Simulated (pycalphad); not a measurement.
CALPHAD calculation (pycalphad, COST 507 light-alloy database (1999)), 1 atm. These are 1990s assessments: newer ones move some temperatures and phases. Amounts are mole fractions of atoms.

**Question.** Give the equilibrium state of Al-8.24Zn-0.45Sn (at.%) at 627 °C.

**Answer.** LIQUID, fraction 0.983, with 8.3 Zn, 0.46 Sn at.%; FCC_A1, fraction 0.017, with 3.4 Zn, 0.01 Sn at.%.

**Question.** Give the equilibrium state of Al-8.24Zn-0.45Sn (at.%) at 147 °C.

**Answer.** FCC_A1, fraction 0.944, with 3.3 Zn, <0.01 Sn at.%; HCP_ZN, fraction 0.052, with 99.70 Zn, 0.02 Sn at.%; BCT_A5, fraction 0.005, with 0.44 Zn, 99.24 Sn at.%.

FCC_A1 is fcc; HCP_ZN is hcp (Zn); BCT_A5 is bct (Sn).
